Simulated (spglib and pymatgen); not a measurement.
K2PbO3 structure problem

Space group Pnma (No. 62); a = 6.0235 Å, b = 10.5776 Å, c = 6.9700 Å, α = β = γ = 90.00°

| atom | site | symmetry | x | y | z |
|---|---|---|---|---|---|
| K | 8d | 1 | 0.2315 | 0.0858 | 0.6120 |
| Pb | 4c | .m. | 0.2678 | 0.2500 | 0.1509 |
| O | 8d | 1 | 0.0053 | 0.1154 | 0.2184 |
| O | 4c | .m. | 0.1260 | 0.7500 | 0.3738 |

Question: List the strongest reflections for neutron radiation (λ = 1.5401 Å).

Answer: Simulated powder pattern, neutron, λ = 1.5401 Å (kinematic, ideal powder, no thermal factors, coherent scattering alone; the 30 strongest lines at most, above 1 %, up to 2θ = 90°):

```csv
2θ (°),d (Å),I/Imax (%),hkl
15.21,5.820,55,(011)
16.74,5.289,33,(020)
21.20,4.185,24,(111)
25.53,3.485,21,(002)
29.58,3.017,30,(102)
30.79,2.901,16,(112)
32.06,2.789,67,(131)
39.30,2.290,13,(230)
39.67,2.269,14,(013)
41.46,2.176,100,(231)
42.52,2.124,22,(113)
45.60,1.987,25,(240)
46.77,1.940,15,(033)
49.29,1.847,39,(133)
51.80,1.763,27,(060)
52.54,1.740,26,(302)
52.99,1.726,28,(242)
54.56,1.680,16,(251)
54.69,1.676,14,(143)
60.79,1.522,17,(162)
61.40,1.508,28,(204)
63.77,1.458,29,(411)
63.91,1.455,16,(044)
75.62,1.256,12,(215)
76.83,1.239,13,(064)
76.90,1.238,31,(362)
80.68,1.190,32,(433)
84.43,1.146,22,(264)
85.11,1.139,13,(502)
85.16,1.138,15,(191)
```

Coordinates from mp-504935 of the Materials Project (computed, not measured). Worked out with spglib and pymatgen to 0.01 Å.
